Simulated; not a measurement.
Input (B3LYP-D3(BJ)/def2-TZVP):

Input for the program:
```yaml
crystal:
  periodic: [false, false, false]
  atoms:
    - {symbol: Pb, position_ang: [0.01867915, -0.00786748, 0.25330356]}
    - {symbol: F, position_ang: [0.74587560, 1.44027966, -1.17159474]}
    - {symbol: F, position_ang: [-0.91606341, -1.36859816, -1.13628212]}
basis:
  gaussian:
    orbitals: def2-TZVP
hamiltonian:
  xc: b3lyp
  dispersion: d3bj
total_charge: -1
magnetization: {spin_polarized: true, initial_magnetization: 1}
phonons: {temperatures: {t_min: 298.15, t_max: 298.15, t_step: 100}}
```

Output:

```
Functional definition: B3LYP
integrals: 0.03 GiB planned
742 factors; their error is unknown
mean field: 0.42 GiB planned
mean field evaluation 1: about -10688.9443 eV, gradient 1.6e1 eV
mean field evaluation 2: about -10687.7776 eV, gradient 2.6e1 eV
mean field evaluation 4: about -10689.6569 eV, gradient 6.5e-1 eV
mean field evaluation 8: about -10689.7144 eV, gradient 2.0e-2 eV
mean field evaluation 16: about -10689.7144 eV, gradient 1.9e-5 eV
mean field -10689.71436884 eV, -392.8397573061 hartree, gradient 1.9e-5 eV, S^2 0.751559; 0 other end points of the search recorded, 0 dependent functions left out
the calculation of the forces begins
reference -10689.71458276 eV, -392.8397651678 hartree; 21, 20 occupied and 91, 92 virtual orbitals, 742 factors
these checks for a lower state are left out or cut short: stability, starts, cluster_reference, orbital_swaps, neighbouring_geometries, increment
integrals: 0.03 GiB planned
742 factors; their error is unknown
mean field: 0.42 GiB planned
mean field -10689.71434473 eV, -392.8397564202 hartree, gradient 1.8e-6 eV, S^2 0.751558; 0 other end points of the search recorded, 0 dependent functions left out
the calculation of the forces begins
reference -10689.71455866 eV, -392.8397642818 hartree; 21, 20 occupied and 91, 92 virtual orbitals, 742 factors
these checks for a lower state are left out or cut short: stability, starts, cluster_reference, orbital_swaps, neighbouring_geometries, increment
integrals: 0.03 GiB planned
742 factors; their error is unknown
mean field: 0.42 GiB planned
mean field evaluation 32: about -10689.7143 eV, gradient 1.8e-6 eV
mean field -10689.71434281 eV, -392.8397563497 hartree, gradient 1.8e-6 eV, S^2 0.751559; 0 other end points of the search recorded, 0 dependent functions left out
the calculation of the forces begins
reference -10689.71455674 eV, -392.8397642114 hartree; 21, 20 occupied and 91, 92 virtual orbitals, 742 factors
these checks for a lower state are left out or cut short: stability, starts, cluster_reference, orbital_swaps, neighbouring_geometries, increment
integrals: 0.03 GiB planned
742 factors; their error is unknown
mean field: 0.42 GiB planned
mean field -10689.71436108 eV, -392.8397570209 hartree, gradient 1.8e-6 eV, S^2 0.751558; 0 other end points of the search recorded, 0 dependent functions left out
the calculation of the forces begins
reference -10689.71457504 eV, -392.8397648838 hartree; 21, 20 occupied and 91, 92 virtual orbitals, 742 factors
these checks for a lower state are left out or cut short: stability, starts, cluster_reference, orbital_swaps, neighbouring_geometries, increment
integrals: 0.03 GiB planned
742 factors; their error is unknown
mean field: 0.42 GiB planned
mean field -10689.71433933 eV, -392.8397562216 hartree, gradient 1.8e-6 eV, S^2 0.751559; 0 other end points of the search recorded, 0 dependent functions left out
the calculation of the forces begins
reference -10689.71455322 eV, -392.8397640821 hartree; 21, 20 occupied and 91, 92 virtual orbitals, 742 factors
these checks for a lower state are left out or cut short: stability, starts, cluster_reference, orbital_swaps, neighbouring_geometries, increment
integrals: 0.03 GiB planned
742 factors; their error is unknown
mean field: 0.42 GiB planned
mean field -10689.71435978 eV, -392.8397569733 hartree, gradient 1.6e-6 eV, S^2 0.751559; 0 other end points of the search recorded, 0 dependent functions left out
the calculation of the forces begins
reference -10689.71457371 eV, -392.8397648350 hartree; 21, 20 occupied and 91, 92 virtual orbitals, 742 factors
these checks for a lower state are left out or cut short: stability, starts, cluster_reference, orbital_swaps, neighbouring_geometries, increment
integrals: 0.03 GiB planned
742 factors; their error is unknown
mean field: 0.42 GiB planned
mean field -10689.71436105 eV, -392.8397570198 hartree, gradient 1.6e-6 eV, S^2 0.751559; 0 other end points of the search recorded, 0 dependent functions left out
the calculation of the forces begins
reference -10689.71457497 eV, -392.8397648814 hartree; 21, 20 occupied and 91, 92 virtual orbitals, 742 factors
Total energy: -10689.77468754 eV, -392.8419739777 hartree
Atom 0 at     0.018679    -0.007867     0.253304 Å, force    -0.000032     0.000013    -0.000430 eV/Å
Atom 1 at     0.745876     1.440280    -1.171595 Å, force    -0.000125    -0.000245     0.000218 eV/Å
Atom 2 at    -0.916063    -1.368598    -1.136282 Å, force     0.000157     0.000232     0.000212 eV/Å
Dipole moment:     0.071380    -0.030064     0.967962 e Å
Vibrations: 133.40 401.23 421.92 cm⁻¹, zero-point energy 0.059299 eV
```
